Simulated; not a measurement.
MnSi: cubic, a = 2.7776 Å, b = 2.7776 Å, c = 2.7776 Å, α = 90.00°, β = 90.00°, γ = 90.00°.

Problem. Give the spacings of the planes (0 3 -1) and (1 0 -1) and the angle between them.

Solution. d(0 3 -1) = 0.878 Å, d(1 0 -1) = 1.964 Å, angle between normals 77.1°; both lie in the zone [-3 -1 -3].

Problem. Give the spacings of the planes (2 -2 3) and (1 0 -1) and the angle between them.

Solution. d(2 -2 3) = 0.674 Å, d(1 0 -1) = 1.964 Å, angle between normals 99.9°; both lie in the zone [252].

Problem. Compute d for (232) and (0 -2 3) and their interplanar angle.

Solution. d(232) = 0.674 Å, d(0 -2 3) = 0.770 Å, angle between normals 90.0°; both lie in the zone [13 -6 -4].

Relaxed structure: r2SCAN, magnetic, in a state not proven the lowest, no dispersion term. These elements were put into this structure type; it need not be a real phase. Analysis: spglib and pymatgen, 0.01 Å.
